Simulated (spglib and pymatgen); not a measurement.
This cell was written in a non-standard basis with a shifted origin.

```cif
data_Dy2Ge4Rh4
_chemical_formula_sum 'Dy2 Ge4 Rh4'
_space_group_name_H-M_alt 'P 1'
_space_group_IT_number 1
_cell_length_a 4.10334
_cell_length_b 5.90876
_cell_length_c 11.08225
_cell_angle_alpha 132.895
_cell_angle_beta 90.000
_cell_angle_gamma 110.318
loop_
_space_group_symop_operation_xyz
  'x, y, z'
loop_
_atom_site_label
_atom_site_type_symbol
_atom_site_fract_x
_atom_site_fract_y
_atom_site_fract_z
_atom_site_occupancy
Dy1 Dy 0.18613 0.58531 0.00207 1
Dy2 Dy 0.68613 0.58531 0.50207 1
Ge1 Ge 0.49685 0.20675 0.69135 1
Ge2 Ge 0.37541 0.96387 0.81279 1
Ge3 Ge 0.87541 0.96387 0.31279 1
Ge4 Ge 0.99685 0.20675 0.19135 1
Rh1 Rh 0.31113 0.83531 0.37707 1
Rh2 Rh 0.06113 0.33531 0.62707 1
Rh3 Rh 0.56113 0.33531 0.12707 1
Rh4 Rh 0.81113 0.83531 0.87707 1
```

Q: Find the space group, the conventional cell and the occupied Wyckoff positions.

A: Tetragonal, point group 4/mmm, Pearson symbol tI10; the primitive cell holds 5 atoms. Sites, in one of the equivalent choices of origin:

Space group I4/mmm (No. 139); a = b = 4.1033 Å, c = 10.2946 Å, α = β = γ = 90.00°

```csv
atom,site,symmetry,x,y,z
Dy,2a,4/mmm,0.0000,0.0000,0.0000
Ge,4e,4mm,0.0000,0.0000,0.3786
Rh,4d,-4m2,0.0000,0.5000,0.2500
```

The structure is the DFT-relaxed one (GGA, GGA+U or r2SCAN) of Materials Project entry mp-4337. Analysis: spglib and pymatgen, 0.01 Å.
